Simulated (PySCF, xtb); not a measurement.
Ga(H)2(F)(HOMe) (CH6FGaO), SMILES CO.[F][GaH2] (of its parts, which are bonded in the computed structure), neutral, multiplicity 1.

Harmonic wavenumbers (cm⁻¹) from GFN2-xTB (xtb 6.7.1) at its own minimum, in rising order: 25, 38, 101, 158, 230, 346, 404, 431, 460, 516, 658, 1014, 1037, 1126, 1266, 1402, 1452, 1462, 1765, 1784, 2980, 2986, 3030, 3452.

### Question
What does TPSSh-D3(BJ)/def2-SVP run with PySCF give at its own minimum? (An estimate is asked for; the answer gives what the named calculation found.)

### Answer
77, 139, 157, 207, 317, 433, 523, 583, 637, 691, 744, 1019, 1082, 1175, 1351, 1464, 1481, 1509, 1976, 1993, 3055, 3163, 3182, 3760. Paired by order, the mean absolute difference is 108 cm⁻¹ and the zero-point energies are 40.2 and 43.9 kcal/mol.
